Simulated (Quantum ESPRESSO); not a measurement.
Input and output of a self-consistent single point for PdIn (P4mm, 2 atoms in the cell) (Quantum ESPRESSO).

Computed with PBE, GBRV 1.5 ultrasoft (PBE) pseudopotentials (plane waves; Quantum ESPRESSO).

```yaml
crystal:
  lattice:
    - [3.25975, 0.00000, 0.00000]
    - [0.00000, 3.25975, 0.00000]
    - [0.00000, 0.00000, 3.25975]
  atoms:
    - { symbol: In, position: [0.50000, 0.50000, 0.51534] }
    - { symbol: Pd, position: [0.00000, 0.00000, 0.00000] }
```

Reference input (self-consistent single point, DFT, PBE, plane waves, GBRV 1.5 ultrasoft (PBE) pseudopotentials): ecutwfc = 40 Ry; ecutrho = 320 Ry; occupations = smearing; smearing = gaussian; degauss = 0.0073499 Ry; potentials = {In: in_pbe_v1.4.uspp.F.UPF, Pd: pd_pbe_v1.4.uspp.F.UPF}; K_POINTS = automatic 7 7 7 0 0 0; conv_thr = 1e-10 Ry; mixing_beta = 0.7. This run's input differs from it in these lines:

```diff
@@ -16,4 +16,4 @@
     occupations = 'smearing'
-    smearing = 'gaussian'
-    degauss = 0.0073499
+    smearing = 'fermi-dirac'
+    degauss = 0.02205
 /
@@ -30,3 +30,3 @@
 K_POINTS {automatic}
-7 7 7  0 0 0
+12 12 12  0 0 0
 CELL_PARAMETERS {angstrom}
```

The program printed (abridged):

```
     Self-consistent Calculation

     iteration #  1     ecut=    40.00 Ry     beta= 0.70

---- Real-time Memory Report at c_bands before calling an iterative solver
           115 MiB given to the printing process from OS
            80 MiB allocation reported by mallinfo(arena+hblkhd)
------------------

     negative rho (up, down):  7.706E-02 0.000E+00

     total energy              =    -327.71882661 Ry
     estimated scf accuracy    <       8.13647083 Ry

     iteration #  2     ecut=    40.00 Ry     beta= 0.70

---- Real-time Memory Report at c_bands before calling an iterative solver
   [... lines left out ...]
           178 MiB given to the printing process from OS
            89 MiB allocation reported by mallinfo(arena+hblkhd)
------------------

     negative rho (up, down):  8.165E-02 0.000E+00

     total energy              =    -332.25673548 Ry
     estimated scf accuracy    <          2.2E-09 Ry

     iteration # 11     ecut=    40.00 Ry     beta= 0.70

---- Real-time Memory Report at c_bands before calling an iterative solver
           178 MiB given to the printing process from OS
            89 MiB allocation reported by mallinfo(arena+hblkhd)
------------------

     negative rho (up, down):  8.165E-02 0.000E+00
     End of self-consistent calculation

     the Fermi energy is    16.6337 ev

!    total energy              =    -332.25673548 Ry
     estimated scf accuracy    <          6.6E-11 Ry
     smearing contrib. (-TS)   =      -0.01496948 Ry
     internal energy E=F+TS    =    -332.24176600 Ry

     convergence has been achieved in  11 iterations

     negative rho (up, down):  8.165E-02 0.000E+00

     Forces acting on atoms (cartesian axes, Ry/au):

     atom    1 type  1   force =     0.00000000    0.00000000   -0.00858817
     atom    2 type  2   force =     0.00000000    0.00000000    0.00858817

     Total force =     0.012146     Total SCF correction =     0.000014

     negative rho (up, down):  8.165E-02 0.000E+00
          total   stress  (Ry/bohr**3)                   (kbar)     P=       48.59
   0.00033286   0.00000000   0.00000000           48.96        0.00        0.00
   0.00000000   0.00033286   0.00000000            0.00       48.96        0.00
   0.00000000   0.00000000   0.00032526            0.00        0.00       47.85

   JOB DONE.
```

The run converged in 11 iterations. Against the reference run the free energy goes down by 44.3 meV/atom, the pressure goes from 4.39 to 4.86 GPa and the largest force moves little (0.217 to 0.221 eV/Å). The full log also holds: “c_bands:  1 eigenvalues not converged”.

The starting cell has typed, rounded lattice constants, without a prior relaxation at this level. Its lattice was rescaled by up to half a per cent. One atom was moved a little off its site on purpose. Spin polarisation is off. With a pressure of about 5 GPa the cell is away from its equilibrium volume at this level.

Cost on one core of a shared machine: roughly 60 s.
